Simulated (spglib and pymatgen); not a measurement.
## Zr₆Be₁₅Pd₈: a form to analyse

A powder of Zr6Be15Pd8 is cubic.

Simulated powder pattern, Ag Kα, λ = 0.560885 Å (kinematic, ideal powder, no thermal factors, no anomalous dispersion; the 18 strongest lines at most, above 1 %, up to 2θ = 30°):

```json
[
 {"2θ (°)": "4.87", "I/Imax (%)": "16"},
 {"2θ (°)": "5.62", "I/Imax (%)": "13"},
 {"2θ (°)": "9.33", "I/Imax (%)": "36"},
 {"2θ (°)": "9.74", "I/Imax (%)": "28"},
 {"2θ (°)": "11.26", "I/Imax (%)": "15"},
 {"2θ (°)": "12.27", "I/Imax (%)": "78"},
 {"2θ (°)": "13.80", "I/Imax (%)": "13"},
 {"2θ (°)": "14.64", "I/Imax (%)": "64"},
 {"2θ (°)": "15.94", "I/Imax (%)": "100"},
 {"2θ (°)": "16.68", "I/Imax (%)": "13"},
 {"2θ (°)": "21.71", "I/Imax (%)": "14"},
 {"2θ (°)": "22.62", "I/Imax (%)": "14"},
 {"2θ (°)": "23.15", "I/Imax (%)": "25"},
 {"2θ (°)": "24.52", "I/Imax (%)": "21"},
 {"2θ (°)": "25.33", "I/Imax (%)": "16"},
 {"2θ (°)": "27.80", "I/Imax (%)": "19"},
 {"2θ (°)": "28.24", "I/Imax (%)": "16"},
 {"2θ (°)": "29.38", "I/Imax (%)": "15"}
]
```

**Question.** What lattice and cell parameters give these lines?

**Answer.** With 1/d² = (h² + k² + l²)/a², the values of sin²θ stand in the ratios 3 : 4 : 11 : 12 : 16 : 19 : 24 : 27 : 32 : 35 : 59 : 64 : 67 : 75 : 80 : 96 : 99 : 107. Centring F, a = b = c = 11.439 Å, α = β = γ = 90.00°. Lines: 4.87° (111), 5.62° (200), 9.33° (311), 9.74° (222), 11.26° (400), 12.27° (331), 13.80° (422), 14.64° (511)+(333), 15.94° (440), 16.68° (531), 21.71° (553)+(731), 22.62° (800), 23.15° (733), 24.52° (751)+(555), 25.33° (840), 27.80° (844), 28.24° (933)+(771), 29.38° (951)+(773). The structure behind the pattern has space group Fm-3m (No. 225); the lines alone need not fix it.

Coordinates from mp-1207398 of the Materials Project (computed, not measured). Analysis: spglib and pymatgen, 0.01 Å.
